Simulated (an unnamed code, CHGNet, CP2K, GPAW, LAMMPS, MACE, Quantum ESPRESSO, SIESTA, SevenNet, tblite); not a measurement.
# Running glassy 62GeO2-38BaO (mol %) (76 atoms) with GPAW, part 2 of 2

Wanted: GPAW inputs and outputs for glassy 62GeO2-38BaO (mol %) (76 atoms), checked against a plane-wave reference.

Program: GPAW 26.7.0; the method stands at each step. Banners, paths, timers and routine set-up lines are dropped from the logs unmarked, and long logs keep their key lines alone; longer cuts are marked.

So far. Step 4 (PBE, grid h 0.24 Å): Against the first run (52 %), the force difference from the reference is 34 % (15 SCF steps against 10). Step 5 (PBE, LCAO szp(dzp), h 0.18 Å): Against the first run (52 %), the force difference from the reference is 61 %, with 761 basis functions against 1164: the smaller basis costs accuracy.

**6. PBE, LCAO sz(dzp), h 0.18 Å**

Method: Kohn-Sham DFT, PBE, PAW, atomic orbitals (sz(dzp)).

run.py

```python
import numpy as np
from ase.io import read
from gpaw import GPAW, FermiDirac

atoms = read("structure.xyz")
atoms.calc = GPAW(
    mode="lcao",
    basis="sz(dzp)",
    h=0.18,
    xc="PBE",
    kpts={"size": (1, 1, 1), "gamma": True},
    occupations=FermiDirac(0.05),
    maxiter=200,
    symmetry={"point_group": False},
    txt="gpaw.txt",
)
energy = atoms.get_potential_energy(force_consistent=True)
forces = atoms.get_forces()
print(f"energy {energy:.6f} eV")
print("forces (eV/A)")
for i, (a, f) in enumerate(zip(atoms, forces)):
    print(f"{i:4d} {a.symbol:2s} {f[0]:10.5f} {f[1]:10.5f} {f[2]:10.5f}")
print(f"Fermi level {atoms.calc.get_fermi_level():.4f} eV")
for k in range(len(atoms.calc.get_ibz_k_points())):
    for s in range(atoms.calc.get_number_of_spins()):
        e = atoms.calc.get_eigenvalues(kpt=k, spin=s)
        n = np.searchsorted(e, atoms.calc.get_fermi_level())
        print(f"k {k} spin {s} levels about the Fermi level:", np.round(e[max(n - 6, 0):n], 4).tolist(), "|", np.round(e[n:n + 6], 4).tolist())
```

structure.xyz

```xyz
76
Lattice="10.75748 0.00000 0.00000 0.00000 10.75748 0.00000 0.00000 0.00000 10.75748" Properties=species:S:1:pos:R:3 pbc="T T T"
[... 76 atom lines left out: the same atoms as in the first run ...]
```

Launch:

```
$ OMP_NUM_THREADS=1 python run.py > output.txt
```

Log:

```text
energy -393.801190 eV
forces (eV/A)
   0 Ge   -0.92451   -0.22273    1.73562
   1 Ge   -1.21972   -0.77930   -0.04622
   2 Ge    0.74765    1.52381   -0.33988
   3 Ge    0.39553   -0.10401    0.66527
   4 Ge    0.43343    0.63189   -0.52037
   5 Ge    0.25231   -0.77311    1.57624
[...]
73 O    -2.45349   -1.02939    0.87774
  74 O     1.16356   -2.21258   -4.61861
  75 O    -0.48516   -0.44696    2.08960
Fermi level 6.2436 eV
k 0 spin 0 levels about the Fermi level: [5.0485, 5.1852, 5.2246, 5.3193, 5.4188, 5.7237] | [6.7633, 8.278, 8.5528, 8.6753, 8.735, 8.7807]
```

gpaw.txt:

```text
Input parameters:
  mode=LCAO(),
  basis={'default': 'sz(dzp)'},
  h=0.18,
  kpts=MonkhorstPack(size=(1, 1, 1), gamma=True),
  maxiter=200,
  occupations=Occupations(name='fermi-dirac', width=0.05, fixmagmom=False),
[... lines left out ...]
  Fermi-Dirac:
[... lines left out ...]
convergence criteria:
- Maximum [total energy] change in last 3 cyles: 0.0005 eV / valence electron
[... lines left out ...]
Converged in 11 steps
[... lines left out ...]
  Free energy:    -393.801190
[... lines left out ...]
Fermi level: 6.244
[... lines left out ...]
|        ... |               |           |
|        282 |        11.761 |     0.000 |
Gap: 1.040 eV
Transition (v -> c):
  (s=0, k=0, n=231, [0.00, 0.00, 0.00]) -> (s=0, k=0, n=232, [0.00, 0.00, 0.00])
No difference between direct/indirect transitions
```

Compared with the plane-wave run:

```
r.m.s. force component                           : 1.798 eV/Å
r.m.s. difference of force components            : 901.4 meV/Å
longest difference of force vectors              : 3070 meV/Å
force difference over r.m.s. force               : 86.63 %
slope of forces against the reference's          : 1.618
correlation of force components                  : 0.9362
gap (highest filled to lowest empty level) : 1.04 eV
gap difference                                   : -0.5554 eV
```

This is a coarse setting, run to see what it loses.

Against the first run (52 %), the force difference from the reference is 87 %, with 403 basis functions against 1164: the smaller basis costs accuracy.

**7. All runs compared**

Differences are against the plane-wave reference, forces as r.m.s. over components; share is that over the reference's r.m.s. force, slope the least-squares factor from reference forces to these. Total energies of different programs have different zeros and aren't compared.

```tsv
run	Δ force, r.m.s. (meV/Å)	share (%)	slope	Δ gap (eV)	cores
reference	-	-	-	-	4
GPAW PBE, LCAO dzp, h 0.18 Å	536	51.5	1.431	-0.149	1
GPAW PBE, LCAO dzp, h 0.28 Å (coarse)	1492	143	1.377	-0.124	1
GPAW PBE, grid h 0.24 Å (coarse)	354	34.0	1.182	0.0472	2
GPAW PBE, LCAO szp(dzp), h 0.18 Å (coarse)	636	61.1	1.531	-0.256	1
GPAW PBE, LCAO sz(dzp), h 0.18 Å (coarse)	901	86.6	1.618	-0.555	1
```

Rows marked coarse were listed beforehand as settings not expected to be converged; some can still land near the reference.

Within one program, basis, potentials and functional, energies share a zero. Each run against its twin at the usual cutoff or grid and solver:

```tsv
run	twin	Δ energy (meV/atom)	Δ force, r.m.s. (meV/Å)
GPAW PBE, LCAO dzp, h 0.28 Å	LCAO dzp, h 0.18 Å	556	1410
```

**8. Summary of results**

```json
{
 "nearest in forces": "GPAW PBE, grid h 0.24 Å (coarse), 34 %"
}
```

The PBE run in local orbitals, coarse settings apart, differs by 52 % (GPAW PBE, LCAO dzp, h 0.18 Å); basis, grid and potentials can all enter, and differences of this size make the forces unusable. Runs with settings chosen to be coarse differ by 34 % (GPAW PBE, grid h 0.24 Å) to 143 % (GPAW PBE, LCAO dzp, h 0.28 Å), their programs' other errors included. Of the electronic-structure runs, GPAW PBE, grid h 0.24 Å comes nearest, at 34 %. GPAW PBE, LCAO szp(dzp), h 0.18 Å stiffens the forces by a factor of 1.53 while following their directions (correlation 0.981); the difference isn't even, but is largest on one element. At the same functional, gaps differ from the reference's 1.59 eV by between -0.56 and +0.05 eV. The potentials hold different valence shells: 644 electrons in the reference, 464 in GPAW; this bears on differences. GPAW's setups keep the filled d shell of Ge in the core. The quench rate of 20 K/ps is many orders above laboratory rates, so the cell is likely richer in defects and strain than a real sample. The network of bonds at the start is that of the classical potential that made the cell, and needn't be the one that DFT or experiment would give. The reference's pressure of 6.0 GPa belongs to a cell and atoms that aren't relaxed at this level. The electronic-structure runs sample only Γ, in a cell whose shortest periodic width is 11 Å. Spin–orbit coupling is left out, which matters for the levels of the heavy elements.

[Also dropped from logs without a mark: logging warnings of Python, and SIESTA's first energy breakdown and zero terms.]

[Logs are printed without paths, hosts, clocks, repeated set-up lines and the standing remarks that a program may print on its own settings, such as how far it seeks lower states.]

[Hosts, paths, dates, database ids (printed as entryN), source tags and the programs' standing remarks are cut or masked in the printed files.]

[This study's Quantum ESPRESSO runs used version 7.5.]
